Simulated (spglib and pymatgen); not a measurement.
Space group I4/mcm (No. 140); a = 8.116 Å, b = 8.116 Å, c = 23.789 Å, α = 90.00°, β = 90.00°, γ = 90.00°

```csv
atom,site,symmetry,x,y,z
Pr,8f,4..,0.0000,0.0000,0.1041
Pr,16l,..m,0.3368,0.1632,0.1843
In,4a,422,0.0000,0.0000,0.2500
Fe,4d,m.mm,0.0000,0.5000,0.0000
Fe,16k,m..,0.0668,0.2105,0.0000
Fe,16l,..m,0.3211,0.1789,0.0577
Fe,16l,..m,0.1123,0.3877,0.0923
```

What layers does a cut along (110) meet, and what is the surface unit cell?

Surface mesh 11.478 Å × 13.206 Å, angle 115.8°, area 136.52 Å². The stacking repeats (up to a lateral shift) every 5.739 Å. Layers (atoms within 0.1 Å grouped), per mesh:

```json
[
 {"layer": "1", "height (Å)": "0.01", "atoms": "Fe4", "gap to next (Å)": "0.59"},
 {"layer": "2", "height (Å)": "0.59", "atoms": "Pr2", "gap to next (Å)": "0.18"},
 {"layer": "3", "height (Å)": "0.77", "atoms": "Fe4", "gap to next (Å)": "0.82"},
 {"layer": "4", "height (Å)": "1.59", "atoms": "In2 Pr4", "gap to next (Å)": "0.82"},
 {"layer": "5", "height (Å)": "2.41", "atoms": "Fe4", "gap to next (Å)": "0.18"},
 {"layer": "6", "height (Å)": "2.59", "atoms": "Pr2", "gap to next (Å)": "0.59"},
 {"layer": "7", "height (Å)": "3.18", "atoms": "Fe4", "gap to next (Å)": "1.28"},
 {"layer": "8", "height (Å)": "4.46", "atoms": "Fe10 Pr4", "gap to next (Å)": "1.28"}
]
```

The structure is the DFT-relaxed one (GGA, GGA+U or r2SCAN) of Materials Project entry mp-1196352. (spglib and pymatgen; tolerance 0.01 Å.)
